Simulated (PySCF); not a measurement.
Gas-phase reaction: B(OH)3 + 3 O + B3O3F3 = 2 B2O3 + 3 HOF

Energies from PySCF, thermal terms from the rigid-rotor harmonic-oscillator model, ideal gas at 1 bar. † marks an energy on the PBE0/def2-TZVP geometry and frequencies; other levels use their own. CCSD(T) freezes the core. 6-31G* has spherical d functions here. Open shells (unrestricted): O (multiplicity 3, electronic degeneracy 9); the rest are closed-shell singlets. Spin-orbit splitting is ignored; it lowers the true energy and changes the entropy of O. B3LYP is the form with VWN-RPA correlation. CCSD(T) isn't extrapolated to the basis-set limit. The harmonic model lacks anharmonicity and excited electronic states, which grow with temperature; levels with a mode under 35 cm⁻¹ are left out. Internal rotation in B(OH)3 is treated as a harmonic vibration of one conformer, which makes the entropy rough. Soft modes under 120 cm⁻¹ make the harmonic entropy rough for B2O3.

ΔH° and ΔS° at 298 K: B3LYP/6-31G* 686 kJ, 156 J/K; CCSD(T)/def2-SVP† 805 kJ, 151 J/K; HF/def2-TZVP† 1500 kJ, 151 J/K.

Task: With the heat capacities included, give log10 K (1 bar) at 500, 600, 800, 1400, 1800 K from B3LYP/6-31G*, CCSD(T)/def2-SVP†, HF/def2-TZVP†.

Result: 
| T (K) | B3LYP/6-31G* | CCSD(T)/def2-SVP† | HF/def2-TZVP† |
|---|---|---|---|
| 500 | -63.6 | -76.3 | -148.9 |
| 600 | -51.8 | -62.4 | -122.8 |
| 800 | -37.0 | -45.1 | -90.4 |
| 1400 | -18.5 | -23.2 | -49.1 |
| 1800 | -13.2 | -16.9 | -37.1 |
